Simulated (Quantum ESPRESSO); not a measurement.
```
BiRb3Cl6
1.0
    0.00000     5.69429     5.86685
    5.69429     0.00000     5.86685
    5.69429     5.69429     0.00000
Rb Bi Cl
3 1 6
Direct
  0.75000   0.75000   0.75000
  0.25000   0.25000   0.25000
  0.50000   0.50000   0.50000
  0.00000   0.00000   0.00000
  0.76428   0.23572   0.23572
  0.23572   0.76428   0.76428
  0.23572   0.76428   0.23572
  0.76428   0.23572   0.76428
  0.23255   0.23255   0.76745
  0.76745   0.76745   0.23255
```
The cell was made here from a computed Materials Project entry: strained by +2 % along the cube axis and by -1 % across it, atoms relaxed (PBE without dispersion, pw.x of a modified build of Quantum ESPRESSO, symmetry kept). The parent is Rb3BiCl6 in Fm-3m; whether this form has been observed was not checked. Stability against distortions was not tested.

A lattice sum over point charges, one formal value an element (Rb +1, Bi +3, Cl -1), with no Sternheimer factor, costs far less than a self-consistent run. Taken along the main axis of each site's self-consistent tensor, it gives:

```csv
site,"V along that axis, point charges (a.u.)"
Rb2 (atom 3),0.002
Bi (atom 4),0.002
"Cl1 (atoms 5, 6, 7, 8)",0.041
"Cl2 (atoms 9, 10)",0.036
```

How do the values of PBE PAW (JTH datasets; density from pw.x of Quantum ESPRESSO, gradients reconstructed from it by a script) compare?


| site | Vzz, PAW (a.u.) | PAW over point charges |
|---|---|---|
| Rb2 | 0.197 | – |
| Bi | 0.505 | – |
| Cl1 | 0.795 | 20 |
| Cl2 | 0.834 | 23 |
  Cores are frozen. Against all-electron runs on small test molecules, this scheme's |Vzz| missed by −3 to −9 % on Cl. Rb, Bi had no test against all-electron runs. Spin–orbit coupling is left out, a limit on Bi.
